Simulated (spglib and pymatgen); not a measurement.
La4CdCo structure problem

This cell was written in a non-standard basis with a shifted origin.

```cif
data_Cd4Co4La16
_chemical_formula_sum 'Cd4 Co4 La16'
_space_group_name_H-M_alt 'P 1'
_space_group_IT_number 1
_cell_length_a 9.94633
_cell_length_b 9.94634
_cell_length_c 9.94634
_cell_angle_alpha 90.000
_cell_angle_beta 60.000
_cell_angle_gamma 120.000
loop_
_space_group_symop_operation_xyz
  'x, y, z'
loop_
_atom_site_label
_atom_site_type_symbol
_atom_site_fract_x
_atom_site_fract_y
_atom_site_fract_z
_atom_site_occupancy
Cd1 Cd 0.03445 0.34334 0.01383 1
Cd2 Cd 0.72345 0.34334 0.32483 1
Cd3 Cd 0.72345 0.03234 0.32483 1
Cd4 Cd 0.03445 0.34334 0.32483 1
Co1 Co 0.15843 0.90533 0.88682 1
Co2 Co 0.59947 0.90533 0.88682 1
Co3 Co 0.15843 0.90533 0.32786 1
Co4 Co 0.59947 0.34637 0.88682 1
La1 La 0.99651 0.32437 0.68830 1
La2 La 0.37895 0.70681 0.30586 1
La3 La 0.87895 0.57629 0.55778 1
La4 La 0.37895 0.32437 0.30586 1
La5 La 0.37895 0.70681 0.68830 1
La6 La 0.87895 0.95489 0.55778 1
La7 La 0.87895 0.57629 0.93638 1
La8 La 0.56945 0.11084 0.09233 1
La9 La 0.50035 0.57629 0.93638 1
La10 La 0.18845 0.72984 0.09233 1
La11 La 0.18845 0.11084 0.09233 1
La12 La 0.37895 0.32437 0.68830 1
La13 La 0.25755 0.95489 0.55778 1
La14 La 0.76139 0.70681 0.30586 1
La15 La 0.56945 0.11084 0.71133 1
La16 La 0.87895 0.95489 0.93638 1
```

Q: Determine the space group and list the independent atoms.

A: Cubic, point group -43m, Pearson symbol cF96; the primitive cell holds 24 atoms. Sites, in one of the equivalent choices of origin:

Space group F-43m (No. 216); a = 14.0662 Å, b = 14.0662 Å, c = 14.0662 Å, α = 90.00°, β = 90.00°, γ = 90.00°

```csv
atom,site,symmetry,x,y,z
La,24g,2.mm,0.0588,0.2500,0.2500
La,24f,2.mm,0.0000,0.0000,0.3107
La,16e,.3m,0.8453,0.8453,0.8453
Cd,16e,.3m,0.0777,0.0777,0.0777
Co,16e,.3m,0.6397,0.6397,0.6397
```

Structure: Materials Project mp-581510, relaxed with DFT. Analysis: spglib and pymatgen, 0.01 Å.
